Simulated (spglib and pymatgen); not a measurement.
Space group I4/mmm (No. 139); a = b = 4.6435 Å, c = 10.6945 Å, α = β = γ = 90.00°

```
atom  site  symmetry       x       y       z
----  ----  --------  ------  ------  ------
Ba      2a     4/mmm  0.0000  0.0000  0.0000
Ag      4d      -4m2  0.0000  0.5000  0.2500
Ge      4e       4mm  0.0000  0.0000  0.3827
```

Question: Expand the sites to the full conventional cell.

Answer: 10 atoms, in fractional coordinates:

```
atom       x       y       z
----  ------  ------  ------
Ba    0.0000  0.0000  0.0000
Ba    0.5000  0.5000  0.5000
Ag    0.0000  0.5000  0.2500
Ag    0.0000  0.5000  0.7500
Ag    0.5000  0.0000  0.2500
Ag    0.5000  0.0000  0.7500
Ge    0.0000  0.0000  0.3827
Ge    0.0000  0.0000  0.6173
Ge    0.5000  0.5000  0.1173
Ge    0.5000  0.5000  0.8827
```

Coordinates from mp-13910 of the Materials Project (computed, not measured). Analysis: spglib and pymatgen, 0.01 Å.
